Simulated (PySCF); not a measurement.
PySCF input file for Ge2H5, SMILES [GeH2][GeH3], multiplicity 2, TPSSh-D3(BJ)/def2-TZVP. Geometry optimised at TPSSh-D3(BJ)/def2-TZVP. The isomer is the one that the SMILES or the coordinates give; other isomers of the formula were not compared.

```python
import numpy as np
from pyscf import gto, scf, dft, df
from pyscf.hessian import thermo

mol = gto.M(
    atom='''
    Ge    1.23304147    0.04715660   -0.00000000
    Ge   -1.18755846   -0.00846214   -0.00000000
    H     1.85286545   -0.60680947   -1.25270211
    H     1.85286546   -0.60680947    1.25270212
    H    -1.71482001    0.71201065    1.24814125
    H    -1.71482001    0.71201064   -1.24814125
    H    -1.73154727   -1.44862482    0.00000000
    ''',
    basis='def2-TZVP',
    charge=0,
    spin=1,
    max_memory=1600,
    verbose=3,
)
mf = dft.UKS(mol, xc='tpssh').density_fit(auxbasis='def2-universal-jkfit')
mf.disp = 'd3bj'
mf.grids.level = 4
mf.conv_tol = 1e-11
mf.max_cycle = 100
mf.kernel()
fine, coarse = mf.grids, dft.Grids(mol).set(level=1).build(with_non0tab=True)
for _ in range(3):  # follow internal instabilities
    mf.grids = coarse
    mo, _, stable, _ = mf.stability(return_status=True, nroots=4)
    mf.grids = fine
    if stable:
        break
    mf.kernel(mf.make_rdm1(mo, mf.mo_occ))

# analytic Hessian; the response equations are solved on a coarser grid
h, args, fine = mf.Hessian(), (mf.mo_energy, mf.mo_coeff, mf.mo_occ), mf.grids
h.max_memory = max(150, 2.5e-5 * df.make_auxmol(mol, mf.with_df.auxbasis).nao * mol.nelec[0] * (mol.nelec[0] + mol.nao))  # MB; small integral blocks
h1ao = h.make_h1(mf.mo_coeff, mf.mo_occ)
mf.grids = dft.Grids(mol).set(level=2).build(with_non0tab=True)
mo1, mo_e1 = h.solve_mo1(*args, h1ao)
mf.grids = fine
hess = h.hess_elec(*args, mo1, mo_e1, h1ao) + h.hess_nuc()
if mf.do_disp():
    hess += h.get_dispersion()
for i in range(mol.natm):  # the analytic DFT Hessian lacks the response of the grid: restore translational invariance
    hess[i, i] -= hess[i].sum(axis=0)
hess = (hess + hess.transpose(1, 0, 3, 2)) / 2
vib = thermo.harmonic_analysis(mol, hess, imaginary_freq=False)
thermo.dump_normal_mode(mol, vib)
th = thermo.thermo(mf, vib['freq_au'][vib['freq_au'] > 0], 298.15, 101325)
thermo.dump_thermo(mol, th)
g0 = mf.nuc_grad_method().set(verbose=0).kernel()

# dipole derivatives [dipole axis, atom, xyz] from the same response
r, irp = mol.intor('int1e_r'), mol.intor('int1e_irp').reshape(3, 3, mol.nao, mol.nao)
sl, dm0, ok = mol.aoslice_by_atom(), np.array(mf.make_rdm1()), []
dmu = np.einsum('a,xt->xat', mol.atom_charges(), np.eye(3))
for a, (_, _, p0, p1) in enumerate(sl):
    dmu[:, a] += 2 * np.einsum('xtij,ij->xt', irp[:, :, :, p0:p1], dm0.reshape(-1, mol.nao, mol.nao).sum(0)[:, p0:p1])
    for u, c, occ, f in zip(mo1, mf.mo_coeff, mf.mo_occ, (2, 2)):
        dmu[:, a] -= f * np.einsum('tui,xuv,vi->xt', u[a], r, c[:, occ > 0], optimize=True)
L = vib['norm_mode']
ir = 974.8801 * (np.einsum('xat,kat->kx', dmu, L) ** 2).sum(1)       # km/mol
apt = np.einsum('xax->a', dmu) / 3
print('mode   freq/cm-1   IR/(km/mol)')
for k, w in enumerate(vib['freq_wavenumber']):
    print(f'{k + 1:4d} {w:11.2f} {ir[k]:13.3f}')
print('max |gradient| / (hartree/bohr):', abs(g0).max())
print('APT charges:', apt.round(4))
```

Output:

```

WARN: HOMO -0.173172916307188 >= LUMO -0.17317291630719

converged SCF energy = -4156.91252102096  <S^2> = 0.75312389  2S+1 = 2.0031214
<class 'pyscf.df.df_jk.DFUKS'> wavefunction is stable in the internal stability analysis

WARN: MGGA Hessian is sensitive to dft grids. grids.level 4 may not be dense enough.


WARN: DFTD3 does not support analytical Hessian, using finite difference


WARN: Mole.unit (angstrom) is changed to Bohr

Mode                                 0                   1                   2
Irrep
Freq [cm^-1]                      101.4443            258.1391            363.4526
Reduced mass [au]                   1.0137             27.8503              1.0146
Force const [Dyne/A]                0.0061              1.0934              0.0790
Char temp [K]                     145.9558            371.4046            522.9274
Normal mode                   x     y     z       x     y     z       x     y     z
       0  Ge                 0.00 -0.00  0.01   -0.08 -0.00  0.00    0.00 -0.00  0.00
       1  Ge                -0.00 -0.00 -0.00    0.08  0.00  0.00   -0.00 -0.00  0.01
       2   H                -0.02  0.48 -0.25   -0.04  0.05 -0.00   -0.46 -0.12 -0.17
       3   H                 0.02 -0.48 -0.25   -0.04  0.05  0.00    0.46  0.12 -0.17
       4   H                -0.03  0.31 -0.19    0.08  0.00 -0.00   -0.43 -0.00 -0.18
       5   H                 0.03 -0.31 -0.19    0.08  0.00  0.00    0.43  0.00 -0.18
       6   H                -0.00  0.00  0.36    0.04  0.01 -0.00   -0.00  0.00 -0.24
Mode                                 3                   4                   5
Irrep
Freq [cm^-1]                      382.6088            548.9252            563.1988
Reduced mass [au]                   1.0257              1.0859              1.0820
Force const [Dyne/A]                0.0885              0.1928              0.2022
Char temp [K]                     550.4889            789.7811            810.3177
Normal mode                   x     y     z       x     y     z       x     y     z
       0  Ge                -0.00 -0.00 -0.00    0.00  0.02 -0.00   -0.00 -0.00 -0.02
       1  Ge                -0.01 -0.01 -0.00    0.01 -0.02  0.00   -0.00  0.00  0.02
       2   H                 0.29  0.33 -0.02   -0.31 -0.42  0.05    0.44  0.10  0.16
       3   H                 0.29  0.33  0.02   -0.31 -0.42 -0.05   -0.44 -0.10  0.16
       4   H                 0.27  0.22 -0.01    0.18  0.20 -0.04   -0.40  0.03 -0.18
       5   H                 0.27  0.22  0.01    0.18  0.20  0.04    0.40 -0.03 -0.18
       6   H                -0.55  0.20  0.00   -0.44  0.16 -0.00    0.00 -0.00 -0.26
Mode                                 6                   7                   8
Irrep
Freq [cm^-1]                      784.2439            859.7754            882.5499
Reduced mass [au]                   1.0371              1.0249              1.0172
Force const [Dyne/A]                0.3758              0.4464              0.4668
Char temp [K]                    1128.3523           1237.0254           1269.7928
Normal mode                   x     y     z       x     y     z       x     y     z
       0  Ge                 0.01 -0.00 -0.00   -0.01  0.01  0.00    0.00 -0.00  0.00
       1  Ge                 0.02  0.00  0.00    0.01  0.00 -0.00   -0.00 -0.00  0.01
       2   H                -0.18  0.17 -0.16    0.44 -0.29  0.35   -0.03  0.00 -0.01
       3   H                -0.18  0.17  0.16    0.44 -0.29 -0.35    0.03 -0.00 -0.01
       4   H                -0.49 -0.09 -0.14   -0.25 -0.02 -0.09    0.29  0.37 -0.10
       5   H                -0.49 -0.09  0.14   -0.25 -0.02  0.09   -0.29 -0.37 -0.10
       6   H                -0.48  0.16 -0.00   -0.16  0.06  0.00    0.00 -0.00 -0.72
Mode                                 9                  10                  11
Irrep
Freq [cm^-1]                      885.3669           2090.1911           2116.7794
Reduced mass [au]                   1.0187              1.0164              1.0253
Force const [Dyne/A]                0.4705              2.6164              2.7067
Char temp [K]                    1273.8459           3007.3197           3045.5743
Normal mode                   x     y     z       x     y     z       x     y     z
       0  Ge                 0.00 -0.00 -0.00    0.01 -0.01  0.00    0.00 -0.00 -0.02
       1  Ge                -0.00 -0.01 -0.00    0.00  0.00 -0.00    0.00  0.00  0.00
       2   H                -0.01  0.05 -0.03   -0.28  0.27  0.58   -0.29  0.29  0.56
       3   H                -0.01  0.05  0.03   -0.28  0.27 -0.58    0.29 -0.29  0.56
       4   H                -0.14  0.53 -0.36    0.00  0.01  0.02    0.03 -0.04 -0.07
       5   H                -0.14  0.53  0.36    0.00  0.01 -0.02   -0.03  0.04 -0.07
       6   H                 0.33 -0.11  0.00   -0.02 -0.07  0.00   -0.00 -0.00  0.00
Mode                                12                  13                  14
Irrep
Freq [cm^-1]                     2120.0289           2152.7832           2160.2046
Reduced mass [au]                   1.0186              1.0178              1.0246
Force const [Dyne/A]                2.6973              2.7792              2.8170
Char temp [K]                    3050.2496           3097.3757           3108.0534
Normal mode                   x     y     z       x     y     z       x     y     z
       0  Ge                 0.00 -0.00 -0.00   -0.00 -0.00  0.00   -0.00  0.00  0.00
       1  Ge                -0.01 -0.01  0.00    0.01 -0.01  0.00   -0.00  0.00  0.01
       2   H                -0.02  0.02  0.05    0.01 -0.00 -0.01    0.03 -0.04 -0.07
       3   H                -0.02  0.02 -0.05    0.01 -0.00  0.01   -0.03  0.04 -0.07
       4   H                 0.02 -0.06 -0.08   -0.23  0.31  0.58    0.24 -0.34 -0.56
       5   H                 0.02 -0.06  0.08   -0.23  0.31 -0.58   -0.24  0.34 -0.56
       6   H                 0.33  0.92  0.00    0.07  0.12 -0.00   -0.00 -0.00  0.03
temperature 298.1500 [K]
pressure 101325.00 [Pa]
Rotational constants [GHz] 49.06052 2.17148 2.15016
Symmetry number 1
Zero-point energy (ZPE) 0.03707 [Eh]   97314.370 [J/mol]
                           tot       elec      trans        rot        vib
Entropy [J/mol/K]       318.197      5.763    171.262    103.572     37.600
Cv [J/mol/K]             72.307      0.000     12.472     12.472     47.364
Cp [J/mol/K]             80.622      0.000     20.786     12.472     47.364
Internal energy [J/mol]                      3718.434   3718.434 103915.841
Internal energy [Eh]   -4156.87011  -4156.91252
Enthalpy [J/mol]                             6197.391   3718.434 103915.841
Enthalpy [Eh]          -4156.86916
Gibbs free energy [J/mol]                  -44864.324 -27161.490  92705.431
Gibbs free energy [Eh] -4156.90530
mode   freq/cm-1   IR/(km/mol)
   1      101.44         0.113
   2      258.14         0.202
   3      363.45        13.573
   4      382.61        13.374
   5      548.93        18.668
   6      563.20         0.515
   7      784.24       359.800
   8      859.78        16.462
   9      882.55        32.326
  10      885.37        41.183
  11     2090.19       118.296
  12     2116.78       110.151
  13     2120.03        96.910
  14     2152.78        87.930
  15     2160.20       141.009
max |gradient| / (hartree/bohr): 2.52554362516982e-06
APT charges: [ 0.4218  0.7649 -0.2183 -0.2183 -0.2409 -0.2409 -0.2684]
```

Self-consistency was reached.

Cost: around 12 core-minutes (rough).
